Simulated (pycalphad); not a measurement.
# Phase fractions of Mn-55.08Al (wt.%)

CALPHAD calculation (pycalphad, COST 507 light-alloy database (1999)), 1 atm. The data set is of 1999 and partly superseded. Phase fractions are per mole of atoms. Kinetics are ignored, which matters at the lower temperatures.

```csv
T (°C),liquid,AL8MN5_D810,AL11MN4
1087,1.000,-,-
1007,0.455,0.545,-
927,-,0.253,0.747
847,-,0.207,0.793
767,-,0.182,0.818
687,-,0.166,0.834
607,-,0.155,0.845
527,-,0.147,0.853
447,-,0.140,0.860
367,-,0.135,0.865
287,-,0.131,0.869
```

Database names, with the compositions (at.%) that they take in these runs: AL8MN5_D810: Al 58-67 Mn 33-42; AL11MN4: Al 73 Mn 27.
